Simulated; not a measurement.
A set of related cells and their density of states at the Fermi level.

Cell A: TiNi (CsCl type, Pm-3m), 2 atoms in the cell; spin state with PBE: no moments, k-point mesh 16×16×16 on the run's own vectors.
```
CELL_PARAMETERS angstrom
      3.01231     0.00000     0.00000
      0.00000     3.01231     0.00000
      0.00000     0.00000     3.01231
ATOMIC_POSITIONS crystal
  Ti 0.50000 0.50000 0.50000
  Ni 0.00000 0.00000 0.00000
```

Cell B: TiNi (P2₁/m), 4 atoms in the cell; this is a cell whose start was taken from, or built on, an entry of a structure database, and that this text hasn't matched to a measured one; spin state with PBE: no moments, k-point mesh 16×12×10 on the run's own vectors.
```
NiTi
1.0
    2.93416     0.00000    -0.14729
    0.00000     4.02942     0.00000
   -0.89196     0.00000     4.72921
Ti Ni
2 2
Cartesian
  0.47193   3.02207   3.32260
  1.57028   1.00736   1.25932
  1.99241   1.00736   3.78808
  0.04979   3.02207   0.79384
```

All numbers come from an electronic-structure code, plane waves with PAW, the program's default PAW set, cutoff 500 eV. The structures are at rest with PBE; other levels are single points on them. Neutral cells; Fermi-Dirac smearing of at most 0.10 eV in the solids, energies taken to zero width. The lattices are those relaxed with PBE, so at other levels the solids can be strained. A dispersion term ran beside these levels; it doesn't touch the electrons. Both spins, broadened by a Gaussian of 0.2 eV on the run's mesh.

Problem. Give the density of states at the Fermi level (states/eV per atom) at the level r2SCAN, cell by cell.

Solution. 
```csv
system,r2SCAN
A,1.3
B,0.67
```

With r2SCAN the value of A exceeds that of B by 0.63 states/eV per atom.
